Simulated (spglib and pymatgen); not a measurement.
Space group Pm-3m (No. 221); a = 3.0028 Å, b = 3.0028 Å, c = 3.0028 Å, α = 90.00°, β = 90.00°, γ = 90.00°

```tsv
atom	site	symmetry	x	y	z
V	1b	m-3m	0.5000	0.5000	0.5000
Ru	1a	m-3m	0.0000	0.0000	0.0000
```

Describe the stacking of atomic layers parallel to (001) and the surface mesh of an ideal cut.

Surface mesh 3.003 Å × 3.003 Å, angle 90.0°, area 9.02 Å². The stacking repeats (up to a lateral shift) every 3.003 Å. Layers (atoms within 0.1 Å grouped), per mesh:

```tsv
layer	height (Å)	atoms	gap to next (Å)
1	0.00	Ru	1.50
2	1.50	V	1.50
```

Structure: Materials Project mp-1395, relaxed with DFT. By spglib and pymatgen, symprec 0.01 Å.
